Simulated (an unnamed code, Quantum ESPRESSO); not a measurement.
# Ballistic transmission: N₂ in line between two B chains, part 2 of 4

Wanted: the transmission near the Fermi level and the conductance of this junction: N₂ in line between two B chains.

Quantum ESPRESSO 7.5; plane-wave DFT, PBE, GBRV ultrasoft pseudopotentials; cross-check by the unnamed code with PAW datasets.

So far. Step 2 (Self-consistent run): The run needed 22 iterations to bring the estimated error under 1e-07 Ry; the largest force on any atom, held or free, is 10.02 eV/Å.

### Step 3. The open system

Level of this step: transmission by pwcond, lead and junction from one cell; plane-wave DFT, PBE, GBRV ultrasoft pseudopotentials (Quantum ESPRESSO).

prefixt takes both regions from one run: the lead from 0 to bdl, the scattering region from bdl to bds (units of alat). ikind = 1 puts the same lead on both sides. The program's T_tot counts both spins in a run without spin; the tables below give T per spin.

cond.in reads:

```
&inputcond
  outdir = './out'
  prefixt = 'scf'
  tran_file = 'cond.dat'
  bdl = 0.6200000000
  bds = 2.7840000000
  ikind = 1
  ewind = 4.0
  epsproj = 1e-05
  nz1 = 7
  energy0 = 2.0
  denergy = -0.1
/
1
  0.00000000 0.00000000 1.00000000
41
```

On the command line:

```sh
> OMP_NUM_THREADS=1 mpirun -n 2 pwcond.x -in cond.in > cond.out
```

The log of the run:

```text
[banner, memory and clock lines left out]
Program PWCOND v.7.5 starts

          URL

     ./out/scf.save/

     IMPORTANT: XC functional enforced from input :
     Exchange-correlation= PBE
                           (   1   4   3   4   0   0   0)
     Any further DFT definition will be discarded
     Please, verify this is what you really want

     negative rho (up, down):  1.508E-04 0.000E+00
     Reading collected, re-writing distributed wavefunctions

===== INPUT FILE containing all the regions =====

     GEOMETRY:

     lattice parameter (alat)  =      14.1729  a.u.
     the volume                =    7925.9189 (a.u.)^3
     the cross section         =     200.8724 (a.u.)^2
     l of the unit cell        =       2.7840 (alat)
     number of atoms/cell      =           14
     number of atomic types    =            2

     crystal axes: (cart. coord. in units of alat)
               a(1) = (  1.0000  0.0000  0.0000 )
               a(2) = (  0.0000  1.0000  0.0000 )
               a(3) = (  0.0000  0.0000  2.7840 )

   Cartesian axes

     site n.     atom                  positions (alat units)
          1        B      tau(  1)=(  0.5000  0.5000  2.7840  )
          2        B      tau(  2)=(  0.5000  0.5000  0.2067  )
          3        B      tau(  3)=(  0.5000  0.5000  0.4133  )
          4        B      tau(  4)=(  0.5000  0.5000  0.6200  )
          5        B      tau(  5)=(  0.5000  0.5000  0.8267  )
          6        B      tau(  6)=(  0.5000  0.5000  1.0333  )
          7        N      tau(  7)=(  0.5000  0.5000  1.2127  )
          8        N      tau(  8)=(  0.5000  0.5000  1.3647  )
          9        B      tau(  9)=(  0.5000  0.5000  1.5440  )
         10        B      tau( 10)=(  0.5000  0.5000  1.7507  )
         11        B      tau( 11)=(  0.5000  0.5000  1.9573  )
         12        B      tau( 12)=(  0.5000  0.5000  2.1640  )
         13        B      tau( 13)=(  0.5000  0.5000  2.3707  )
         14        B      tau( 14)=(  0.5000  0.5000  2.5773  )

     nr1s                      =           54
     nr2s                      =           54
     nr3s                      =          150
     nr1sx                     =           54
     nr2sx                     =           54
     nr3sx                     =          150
     nr1                       =           60
     nr2                       =           60
     nr3                       =          180
     nr1x                      =           60
     nr2x                      =           60
     nr3x                      =          180

 _______________________________
  Radii of nonlocal spheres:

     type       ibeta     ang. mom.          radius (alat units)
       B          1         0                    0.0882
       B          2         0                    0.0882
       B          3         1                    0.0882
       B          4         1                    0.0882
       N          1         0                    0.0853
       N          2         0                    0.0853
       N          3         1                    0.0853
       N          4         1                    0.0853
----- General information -----

--- T calc. with identical leads (ikind=1) ---

     nrx                       =           54
     nry                       =           54
     nz1                       =            7

     energy0               =         2.0E+00
     denergy               =        -1.0E-01
     nenergy               =         41
     ecut2d                =         3.4E+01
     ewind                 =         4.0E+00
     epsproj               =         1.0E-05

     number of k_|| points=    1
                       cryst. coord.
        k(    1) = (   0.0000000   0.0000000), wk =   1.0000000
----- Information about left/right lead -----

     nocros                   =            8
     noins                    =           16
     norb                     =           32
     norbf                    =           96
     nrz                      =           33

      iorb      type   ibeta   ang. mom.   m       position (alat)
        1        1       1        0        1   taunew(   1)=(  0.5000  0.5000  0.0000)
        2        1       2        0        1   taunew(   2)=(  0.5000  0.5000  0.0000)
        3        1       3        1        1   taunew(   3)=(  0.5000  0.5000  0.0000)
        4        1       3        1        2   taunew(   4)=(  0.5000  0.5000  0.0000)
        5        1       3        1        3   taunew(   5)=(  0.5000  0.5000  0.0000)
        6        1       4        1        1   taunew(   6)=(  0.5000  0.5000  0.0000)
        7        1       4        1        2   taunew(   7)=(  0.5000  0.5000  0.0000)
        8        1       4        1        3   taunew(   8)=(  0.5000  0.5000  0.0000)
        9        1       1        0        1   taunew(   9)=(  0.5000  0.5000  0.2067)
       10        1       2        0        1   taunew(  10)=(  0.5000  0.5000  0.2067)
       11        1       3        1        1   taunew(  11)=(  0.5000  0.5000  0.2067)
       12        1       3        1        2   taunew(  12)=(  0.5000  0.5000  0.2067)
       13        1       3        1        3   taunew(  13)=(  0.5000  0.5000  0.2067)
       14        1       4        1        1   taunew(  14)=(  0.5000  0.5000  0.2067)
       15        1       4        1        2   taunew(  15)=(  0.5000  0.5000  0.2067)
       16        1       4        1        3   taunew(  16)=(  0.5000  0.5000  0.2067)
       17        1       1        0        1   taunew(  17)=(  0.5000  0.5000  0.4133)
       18        1       2        0        1   taunew(  18)=(  0.5000  0.5000  0.4133)
       19        1       3        1        1   taunew(  19)=(  0.5000  0.5000  0.4133)
       20        1       3        1        2   taunew(  20)=(  0.5000  0.5000  0.4133)
       21        1       3        1        3   taunew(  21)=(  0.5000  0.5000  0.4133)
       22        1       4        1        1   taunew(  22)=(  0.5000  0.5000  0.4133)
       23        1       4        1        2   taunew(  23)=(  0.5000  0.5000  0.4133)
       24        1       4        1        3   taunew(  24)=(  0.5000  0.5000  0.4133)
       25        1       1        0        1   taunew(  25)=(  0.5000  0.5000  0.6200)
       26        1       2        0        1   taunew(  26)=(  0.5000  0.5000  0.6200)
       27        1       3        1        1   taunew(  27)=(  0.5000  0.5000  0.6200)
       28        1       3        1        2   taunew(  28)=(  0.5000  0.5000  0.6200)
       29        1       3        1        3   taunew(  29)=(  0.5000  0.5000  0.6200)
       30        1       4        1        1   taunew(  30)=(  0.5000  0.5000  0.6200)
[...]
62        1       4        1        1   taunew(  62)=(  0.5000  0.5000  1.3373)
       63        1       4        1        2   taunew(  63)=(  0.5000  0.5000  1.3373)
       64        1       4        1        3   taunew(  64)=(  0.5000  0.5000  1.3373)
       65        1       1        0        1   taunew(  65)=(  0.5000  0.5000  1.5440)
       66        1       2        0        1   taunew(  66)=(  0.5000  0.5000  1.5440)
       67        1       3        1        1   taunew(  67)=(  0.5000  0.5000  1.5440)
       68        1       3        1        2   taunew(  68)=(  0.5000  0.5000  1.5440)
       69        1       3        1        3   taunew(  69)=(  0.5000  0.5000  1.5440)
       70        1       4        1        1   taunew(  70)=(  0.5000  0.5000  1.5440)
       71        1       4        1        2   taunew(  71)=(  0.5000  0.5000  1.5440)
       72        1       4        1        3   taunew(  72)=(  0.5000  0.5000  1.5440)
       73        1       1        0        1   taunew(  73)=(  0.5000  0.5000  1.7507)
       74        1       2        0        1   taunew(  74)=(  0.5000  0.5000  1.7507)
       75        1       3        1        1   taunew(  75)=(  0.5000  0.5000  1.7507)
       76        1       3        1        2   taunew(  76)=(  0.5000  0.5000  1.7507)
       77        1       3        1        3   taunew(  77)=(  0.5000  0.5000  1.7507)
       78        1       4        1        1   taunew(  78)=(  0.5000  0.5000  1.7507)
       79        1       4        1        2   taunew(  79)=(  0.5000  0.5000  1.7507)
       80        1       4        1        3   taunew(  80)=(  0.5000  0.5000  1.7507)
       81        1       1        0        1   taunew(  81)=(  0.5000  0.5000  1.9573)
       82        1       2        0        1   taunew(  82)=(  0.5000  0.5000  1.9573)
       83        1       3        1        1   taunew(  83)=(  0.5000  0.5000  1.9573)
       84        1       3        1        2   taunew(  84)=(  0.5000  0.5000  1.9573)
       85        1       3        1        3   taunew(  85)=(  0.5000  0.5000  1.9573)
       86        1       4        1        1   taunew(  86)=(  0.5000  0.5000  1.9573)
       87        1       4        1        2   taunew(  87)=(  0.5000  0.5000  1.9573)
       88        1       4        1        3   taunew(  88)=(  0.5000  0.5000  1.9573)
       89        1       1        0        1   taunew(  89)=(  0.5000  0.5000  2.1640)
       90        1       2        0        1   taunew(  90)=(  0.5000  0.5000  2.1640)
       91        1       3        1        1   taunew(  91)=(  0.5000  0.5000  2.1640)
       92        1       3        1        2   taunew(  92)=(  0.5000  0.5000  2.1640)
       93        1       3        1        3   taunew(  93)=(  0.5000  0.5000  2.1640)
       94        1       4        1        1   taunew(  94)=(  0.5000  0.5000  2.1640)
       95        1       4        1        2   taunew(  95)=(  0.5000  0.5000  2.1640)
       96        1       4        1        3   taunew(  96)=(  0.5000  0.5000  2.1640)
 ngper, shell number =          545          70
 ngper, n2d =          545         121
---  E-Ef =    2.0000000  k =    0.0000000   0.0000000
---  ie =          1  ik =          1
 Nchannels of the left tip =            2
 Right moving states:
   k1(2pi/a)   k2(2pi/a)   E-Ef (eV)
  -0.3272861   0.0000004   2.0000000
  -0.3272861   0.0000004   2.0000000
 Left moving states:
   k1(2pi/a)   k2(2pi/a)   E-Ef (eV)
   0.3272861   0.0000004   2.0000000
   0.3272861   0.0000004   2.0000000

 to transmit
 Band j to band i transmissions and reflections:
    j         i     |T_ij|^2    |R_ij|^2

    1 -->     1     0.76713     0.13786
    1 -->     2     0.00000     0.09501
   Total T_j, R_j =    0.76713  0.23287

    2 -->     1     0.00000     0.09501
    2 -->     2     0.76713     0.13786
   Total T_j, R_j =    0.76713  0.23287

E-Ef(ev), T(x2 spins) =    2.0000000   3.0685311
---  E-Ef =    1.9000000  k =    0.0000000   0.0000000
---  ie =          2  ik =          1
 Nchannels of the left tip =            2
 Right moving states:
   k1(2pi/a)   k2(2pi/a)   E-Ef (eV)
  -0.3387121   0.0000004   1.9000000
  -0.3387121   0.0000004   1.9000000
 Left moving states:
   k1(2pi/a)   k2(2pi/a)   E-Ef (eV)
   0.3387121   0.0000004   1.9000000
   0.3387121   0.0000004   1.9000000

 to transmit
 Band j to band i transmissions and reflections:
    j         i     |T_ij|^2    |R_ij|^2

    1 -->     1     0.76839     0.13527
    1 -->     2     0.00000     0.09634
   Total T_j, R_j =    0.76839  0.23161

    2 -->     1     0.00000     0.09634
    2 -->     2     0.76839     0.13527
   Total T_j, R_j =    0.76839  0.23161

E-Ef(ev), T(x2 spins) =    1.9000000   3.0735563
---  E-Ef =    1.8000000  k =    0.0000000   0.0000000
---  ie =          3  ik =          1
 Nchannels of the left tip =            2
 Right moving states:
   k1(2pi/a)   k2(2pi/a)   E-Ef (eV)
  -0.3503298   0.0000004   1.8000000
  -0.3503298   0.0000004   1.8000000
 Left moving states:
   k1(2pi/a)   k2(2pi/a)   E-Ef (eV)
   0.3503298   0.0000004   1.8000000
   0.3503298   0.0000004   1.8000000

 to transmit
 Band j to band i transmissions and reflections:
    j         i     |T_ij|^2    |R_ij|^2

    1 -->     1     0.77004     0.13351
    1 -->     2     0.00000     0.09645
   Total T_j, R_j =    0.77004  0.22996

    2 -->     1     0.00000     0.09645
    2 -->     2     0.77004     0.13351
   Total T_j, R_j =    0.77004  0.22996

E-Ef(ev), T(x2 spins) =    1.8000000   3.0801615
[... further energies and points left out ...]
---  E-Ef =   -1.8000000  k =    0.0000000   0.0000000
---  ie =         39  ik =          1
 Nchannels of the left tip =            0
 Right moving states:
   k1(2pi/a)   k2(2pi/a)   E-Ef (eV)
 Left moving states:
   k1(2pi/a)   k2(2pi/a)   E-Ef (eV)

 to transmit
          E-Ef(ev), T =   -1.8000000   0.0000000
---  E-Ef =   -1.9000000  k =    0.0000000   0.0000000
---  ie =         40  ik =          1
 Nchannels of the left tip =            0
 Right moving states:
   k1(2pi/a)   k2(2pi/a)   E-Ef (eV)
 Left moving states:
   k1(2pi/a)   k2(2pi/a)   E-Ef (eV)

 to transmit
          E-Ef(ev), T =   -1.9000000   0.0000000
---  E-Ef =   -2.0000000  k =    0.0000000   0.0000000
---  ie =         41  ik =          1
 Nchannels of the left tip =            0
 Right moving states:
   k1(2pi/a)   k2(2pi/a)   E-Ef (eV)
 Left moving states:
   k1(2pi/a)   k2(2pi/a)   E-Ef (eV)

 to transmit
          E-Ef(ev), T =   -2.0000000   0.0000000
   T_tot     2.00000      0.30685E+01
   T_tot     1.90000      0.30736E+01
   T_tot     1.80000      0.30802E+01
   T_tot     1.70000      0.30881E+01
   T_tot     1.60000      0.30970E+01
   T_tot     1.50000      0.31062E+01
   T_tot     1.40000      0.31147E+01
   T_tot     1.30000      0.31214E+01
   T_tot     1.20000      0.31245E+01
   T_tot     1.10000      0.31207E+01
   T_tot     1.00000      0.31042E+01
   T_tot     0.90000      0.30593E+01
   T_tot     0.80000      0.29227E+01
   T_tot     0.70000      0.18459E+01
   T_tot     0.60000      0.38296E+01
   T_tot     0.50000      0.35422E+01
   T_tot     0.40000      0.34648E+01
   T_tot     0.30000      0.34363E+01
   T_tot     0.20000      0.34271E+01
   T_tot     0.10000      0.34274E+01
   T_tot    -0.00000      0.34316E+01
   T_tot    -0.10000      0.34339E+01
   T_tot    -0.20000      0.34270E+01
   T_tot    -0.30000      0.34002E+01
   T_tot    -0.40000      0.33386E+01
   T_tot    -0.50000      0.32220E+01
   T_tot    -0.60000      0.30252E+01
   T_tot    -0.70000      0.27181E+01
   T_tot    -0.80000      0.22602E+01
   T_tot    -0.90000      0.15503E+01
   T_tot    -1.00000      0.00000E+00
   T_tot    -1.10000      0.00000E+00
   T_tot    -1.20000      0.00000E+00
   T_tot    -1.30000      0.00000E+00
   T_tot    -1.40000      0.00000E+00
   T_tot    -1.50000      0.00000E+00
   T_tot    -1.60000      0.00000E+00
   T_tot    -1.70000      0.00000E+00
   T_tot    -1.80000      0.00000E+00
   T_tot    -1.90000      0.00000E+00
   T_tot    -2.00000      0.00000E+00

Note: The following floating-point exceptions are signalling: IEEE_UNDERFLOW_FLAG
Note: The following floating-point exceptions are signalling: IEEE_UNDERFLOW_FLAG
```

Read from the output:

```
lead channels at the Fermi level, one spin : 2
transmission at the Fermi level, one spin  : 1.716
conductance                                : 1.716 G₀
```

Per spin. The open channels by energy, zero at the Fermi level:

| energy (eV) | open channels |
| --- | --- |
| -2.00 | 0 |
| -1.90 | 0 |
| -1.80 | 0 |
| -1.70 | 0 |
| -1.60 | 0 |
| -1.50 | 0 |
| -1.40 | 0 |
| -1.20 | 0 |
| -1.10 | 0 |
| -1.00 | 0 |
| -0.90 | 2 |
| -0.80 | 2 |
| -0.70 | 2 |
| -0.60 | 2 |
| -0.50 | 2 |
| -0.40 | 2 |
| -0.30 | 2 |
| -0.20 | 2 |
| -0.10 | 2 |
| 0.00 | 2 |
| 0.10 | 2 |
| 0.20 | 2 |
| 0.30 | 2 |
| 0.40 | 2 |
| 0.50 | 2 |
| 0.60 | 2 |
| 0.70 | 2 |
| 0.80 | 2 |
| 0.90 | 2 |
| 1.00 | 2 |
| 1.10 | 2 |
| 1.20 | 2 |
| 1.40 | 2 |
| 1.50 | 2 |
| 1.60 | 2 |
| 1.70 | 2 |
| 1.80 | 2 |
| 1.90 | 2 |
| 2.00 | 2 |

Per spin. Transmission against energy, zero at the Fermi level:

```csv
energy (eV),transmission
-2.00,0
-1.80,0
-1.60,0
-1.40,0
-1.20,0
-1.00,0
-0.90,0.775
-0.70,1.36
-0.50,1.61
-0.30,1.70
-0.10,1.72
0.00,1.72
0.10,1.71
0.30,1.72
0.50,1.77
0.60,1.91
0.70,0.923
0.90,1.53
1.00,1.55
1.20,1.56
1.40,1.56
1.60,1.55
1.80,1.54
2.00,1.53
```

At no point does T exceed the number of channels.

[end of part 2 of 4]

[Logs are printed without paths, hosts, clocks, repeated set-up lines and the standing remarks that a program may print on its own settings, such as how far it seeks lower states.]

[Hosts, paths, dates, database ids (printed as entryN), source tags and the programs' standing remarks are cut or masked in the printed files.]

[Maps of the electrostatic potential energy from the unnamed code leave out the sawtooth potential of an applied field or a dipole correction, so their vacuum need not be flat; planar profiles and work functions include it.]
